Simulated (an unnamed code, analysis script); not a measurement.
# Integrating the holding field of a free-standing triangular Cr monolayer, spacing 2.56 Å

For a free-standing triangular Cr monolayer, spacing 2.56 Å, rebuild E(M) from the holding fields alone, and find where a free run should settle.

Main program and level: unnamed code; LDA, PAW set soft_1 (files made for PBE).

## (1) The structure

The cell holds 1 atom: 1 Cr. Its edges and angles: a = 2.560 Å, b = 2.560 Å, c = 14.000 Å, α = 90.0°, β = 90.0°, γ = 120.0°. An idealised lattice of chosen spacing, in vacuum. Vacuum lies along c.

## (2) One of the runs

The input, input.yaml:

```yaml
crystal:
  lattice:
    - [2.56, 0.0, 0.0]
    - [-1.28, 2.217025, 0.0]
    - [0.0, 0.0, 14.0]
  atoms:
    - { symbol: Cr, position: [0.0, 0.0, 0.5], spin: 0.278 }
magnetization:
  spin_polarized: true
  initial_magnetization: 0.278
  spin_locking: { lock_magnetization: hard }
kpoints:
  mp_grid: { grid: [24, 24, 1] }
hamiltonian:
  xc: lda
  pseudopotentials: { kind: paw, paw: { folder: soft_1 }, xc_functional: pbe }
scf:
  occupations: { method: fermi_dirac, width: 0.1 }
  max_iter: 120
  convergence: { dr2_threshold: 1.0e-08 }
  lower_state_search: "off"
basis:
  ecutwfc: 420.0
```

The run is started by

```console
dft run input.yaml --threads 1 --pin off --max-ram 2560MiB --backend cpu --events-out ev --progress --plain --runs-dir out
```

Numbers of over 12 decimals in the logs are rounded to 6 here.

Log:

```text
Engine: dft, aarch64-unknown-linux-gnu
Pseudopotentials: kind: paw
Pseudopotential: Cr, paw, valence charge 14, recommended cutoff 420 eV (normal), soft_1/Cr.paw
Functional definition: SPW92
  exchange = slater_x
  correlation = pw_c
Crystal: 1 atoms, lattice volume = 79.458 Å³
Basis set: ecut = 420 eV, 1589 PW (Γ)
[...]
E_nonlocal   = 49.330996
  E_hartree    = 3354.138317
  E_xc         = -111.389177
  E_vxc        = -142.337994  (∫ρ·V_xc dr)
  E_paw        = -1165.673940  (= ΣΔE_a)
  E_vpaw       = -272.993928  (= ΣTr[D̂ρ^β])
  E_aug_tail   = 0.000778  (compensation charges beyond the density's cutoff)
  E_ewald      = 1322.629859
  E_core_change = 0.365125  (= ΣΔE_core)
  E_smearing   = -0.086269  (= −TS)
  E_closure    = -0.000000  (closes the sum)
  Σ components = -3320.058895   (vs F -3320.058895, Δ=0.00e0)
[key lines of the parts left out:]
SCF converged after 11 iterations
Magnetization: 0.2780 μB (7.1390 up, 6.8610 down)
Free energy (F): -3320.058895 eV
Fermi energy:    -1.622637 (↑ -1.613126, ↓ -1.632148) eV
```

Wall time 6 s (1 thread of Arm Neoverse V2, shared host); peak memory 0.34 GiB.

## (3) The table

The runs differ in the fixed total moment M alone. Energies count from a run without spin. The field is B = (E_F↑ − E_F↓)/2μB.

| M (μB a cell) | E (meV a cell) | B (T) |
| --- | --- | --- |
| 0.278 | 1.35 | 164 |
| 0.556 | 5.13 | 300 |
| 0.833 | 10.83 | 410 |
| 1.111 | 18.45 | 546 |
| 1.389 | ? | 730 |
| 1.667 | 41.87 | 907 |
| 1.944 | 58.00 | 1114 |
| 2.222 | 78.08 | 1393 |
| 2.5 | 102.94 | 1687 |

Wanted: E at M = 1.389 μB.

## (4) The relation

Moving δN electrons from the down to the up channel costs (E_F↑ − E_F↓) δN and raises M by 2 μB δN, so dE/dM = (E_F↑ − E_F↓)/2μB = B, and one tesla is 0.05788 meV per μB. Between neighbours the trapezoid rule gives ΔE ≈ ½ (B₁ + B₂) ΔM × 0.05788:

| from M | to M | ΔE by the rule (meV) | ΔE of the runs (meV) |
| --- | --- | --- | --- |
| 0.278 | 0.556 | 3.73 | 3.78 |
| 0.556 | 0.833 | 5.69 | 5.70 |
| 0.833 | 1.111 | 7.69 | 7.62 |
| 1.111 | 1.389 | 10.27 | ? |
| 1.389 | 1.667 | 13.17 | ? |
| 1.667 | 1.944 | 16.21 | 16.12 |
| 1.944 | 2.222 | 20.18 | 20.09 |
| 2.222 | 2.5 | 24.79 | 24.86 |

So E(1.389) ≈ 18.45 + ½ × (546 + 730) × 0.278 × 0.05788 = 28.71 meV.

## (5) Outcome

```
predicted energy : 28.7 meV
computed energy  : 28.7 meV
```

The rule predicts 28.71 meV, and the run gave 28.69 meV; the trapezoid rule takes B as linear between the points. The field is positive throughout, so E rises with M over the whole range and no moment in it is held without a field. Only parallel starts were used; spin–orbit coupling and spin fluctuations are left out. Energies are free energies at a smearing of 0.1 eV, and with partly filled levels differences shift, at times strongly, as the smearing goes to zero. The cell was taken as built, with atoms unrelaxed. In doubt: the program's search for lower states was switched off, so a lower magnetic state than those reached may exist.

[Logs and program files are shortened in this print: banners, set-up blocks, solver, clock and traceback lines can be left out without a mark of their own.]

[Logs are printed without paths, hosts, clocks, repeated set-up lines and the standing remarks that a program may print on its own settings, such as how far it seeks lower states.]

[Hosts, paths, dates, database ids (printed as entryN), source tags and the programs' standing remarks are cut or masked in the printed files.]
